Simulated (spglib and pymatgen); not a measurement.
Space group Cmcm (No. 63); a = 4.2125 Å, b = 17.0881 Å, c = 4.0556 Å, α = 90.00°, β = 90.00°, γ = 90.00°

```tsv
atom	site	symmetry	x	y	z
Ca	4c	m2m	0.0000	0.1089	0.7500
Ni	4c	m2m	0.0000	0.6786	0.2500
Ge	4c	m2m	0.0000	0.2500	0.2500
Ge	4c	m2m	0.0000	0.5429	0.2500
```

### Question
Which lines does a powder of this crystal give with neutron radiation (λ = 1.5401 Å)?

### Answer
Simulated powder pattern, neutron, λ = 1.5401 Å (kinematic, ideal powder, no thermal factors, coherent scattering alone; the 30 strongest lines at most, above 1 %, up to 2θ = 90°):

```
2θ (°)  I/Imax (%)       hkl
------  ----------  --------
10.34           45     (020)
21.70           36     (110)
24.27           22     (021)
31.02           19     (111)
33.73           42     (150)
34.46          100     (131)
38.59           43     (061)
40.58           18     (151)
42.89           65     (200)
44.64           61     (002)
48.09           23     (081)
48.54           99     (171)
50.16           15     (112)
52.83           33     (190)
57.10           34     (152)
57.85           16     (191)
59.05           42     (261)
63.62           68     (202)
66.38           28     (281)
68.31           17  (1 11 1)
71.59           42     (192)
72.72           12     (350)
73.15           29     (331)
75.66           28     (133)
78.18           14     (063)
78.23           23  (0 14 0)
82.68           47     (371)
85.11           45     (173)
86.01           17     (390)
89.51           19     (352)
```

The structure is the DFT-relaxed one (GGA, GGA+U or r2SCAN) of Materials Project entry mp-13512. Worked out with spglib and pymatgen to 0.01 Å.
